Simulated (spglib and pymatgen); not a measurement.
Space group P6₃/mmc (No. 194); a = 3.6948 Å, b = 3.6948 Å, c = 14.1280 Å, α = 90.00°, β = 90.00°, γ = 120.00°

```
atom  site  symmetry       x       y       z
----  ----  --------  ------  ------  ------
Tb      4f       3m.  0.6667  0.3333  0.0905
C       2a      -3m.  0.0000  0.0000  0.0000
Br      2c      -6m2  0.3333  0.6667  0.2500
```

In the conventional cell, repeated periodically, the C atom at (0.0000, 0.0000, 0.0000) of the first cell is replaced by Sc; no atom relaxes.

Question: Which space group has the crystal after this change?

Answer: Trigonal, point group -3m (order 12, from 24), Pearson symbol hP8. (No energy is implied.) Sites in one of the equivalent settings:

Space group P-3m1 (No. 164); a = b = 3.695 Å, c = 14.128 Å, α = β = 90.00°, γ = 120.00°

```tsv
atom	site	symmetry	x	y	z
Tb	2d	3m.	0.6667	0.3333	0.4095
Tb	2d	3m.	0.6667	0.3333	0.0905
Sc	1a	-3m.	0.0000	0.0000	0.0000
C	1b	-3m.	0.0000	0.0000	0.5000
Br	2d	3m.	0.3333	0.6667	0.2500
```

Coordinates from mp-1025498 of the Materials Project (computed, not measured). Analysis: spglib and pymatgen, 0.01 Å.
